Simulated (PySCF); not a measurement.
Gas-phase reaction: 4 SiHF2 → 2 Si + 3 F2 + 2 SiH2F

Computed with PySCF and rigid-rotor harmonic-oscillator thermochemistry at 1 bar. † marks an energy on the PBE0/def2-TZVP geometry and frequencies; other levels use their own. MP2 freezes the core. 6-31G* has spherical d functions here. Open shells (unrestricted): SiHF2 (multiplicity 2), Si (multiplicity 3), SiH2F (multiplicity 2); the rest are closed-shell singlets. Spin-orbit splitting is ignored; it lowers the true energy and changes the entropy of Si. B3LYP is the form with VWN-RPA correlation. SiHF2, SiH2F: computed as isolated molecules; such fragments, hydroxides, amides, oligomers or adducts are transient or little studied in the gas. MP2 isn't extrapolated to the basis-set limit.

HF/6-31G* gives ΔH°(298 K) = 2777 kJ.

Task: What do ωB97X-V/def2-TZVP†, MP2/def2-TZVPP†, B3LYP/6-31G* give?

Result: ωB97X-V/def2-TZVP†: 2878 kJ; MP2/def2-TZVPP†: 2977 kJ; B3LYP/6-31G*: 2702 kJ. For scale, ΔH°(298 K) is 2777 kJ at this level, 2870 kJ at ωB97M-V/def2-TZVP†, and runs from 2579 to 2977 kJ over the 20 levels computed († marks an energy on the PBE0/def2-TZVP geometry).
